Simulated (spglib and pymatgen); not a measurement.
Space group Imma (No. 74); a = 7.395 Å, b = 7.636 Å, c = 10.750 Å, α = β = γ = 90.00°

```json
[
 {"atom": "Cs", "site": "4e", "symmetry": "mm2", "x": "0.0000", "y": "0.2500", "z": "0.1202"},
 {"atom": "Ti", "site": "4d", "symmetry": ".2/m.", "x": "0.2500", "y": "0.2500", "z": "0.7500"},
 {"atom": "Mn", "site": "4b", "symmetry": "2/m..", "x": "0.0000", "y": "0.0000", "z": "0.5000"},
 {"atom": "O", "site": "4e", "symmetry": "mm2", "x": "0.0000", "y": "0.7500", "z": "0.2257"},
 {"atom": "F", "site": "4e", "symmetry": "mm2", "x": "0.0000", "y": "0.2500", "z": "0.4184"},
 {"atom": "F", "site": "16j", "symmetry": "1", "x": "0.2236", "y": "0.0680", "z": "0.6223"}
]
```

Problem. Expand the sites to the full conventional cell.

Solution. 36 atoms, in fractional coordinates:

```csv
atom,x,y,z
Cs,0.0000,0.2500,0.1202
Cs,0.0000,0.7500,0.8798
Cs,0.5000,0.2500,0.3798
Cs,0.5000,0.7500,0.6202
Ti,0.2500,0.2500,0.7500
Ti,0.2500,0.7500,0.2500
Ti,0.7500,0.2500,0.7500
Ti,0.7500,0.7500,0.2500
Mn,0.0000,0.0000,0.5000
Mn,0.0000,0.5000,0.5000
Mn,0.5000,0.0000,0.0000
Mn,0.5000,0.5000,0.0000
O,0.0000,0.2500,0.7743
O,0.0000,0.7500,0.2257
O,0.5000,0.2500,0.7257
O,0.5000,0.7500,0.2743
F,0.0000,0.2500,0.4184
F,0.0000,0.7500,0.5816
F,0.5000,0.2500,0.0816
F,0.5000,0.7500,0.9184
F,0.2236,0.0680,0.6223
F,0.2236,0.4320,0.6223
F,0.2236,0.5680,0.3777
F,0.2236,0.9320,0.3777
F,0.2764,0.0680,0.8777
F,0.2764,0.4320,0.8777
F,0.2764,0.5680,0.1223
F,0.2764,0.9320,0.1223
F,0.7236,0.0680,0.8777
F,0.7236,0.4320,0.8777
F,0.7236,0.5680,0.1223
F,0.7236,0.9320,0.1223
F,0.7764,0.0680,0.6223
F,0.7764,0.4320,0.6223
F,0.7764,0.5680,0.3777
F,0.7764,0.9320,0.3777
```

Structure: Materials Project mp-684782, relaxed with DFT. (spglib and pymatgen; tolerance 0.01 Å.)
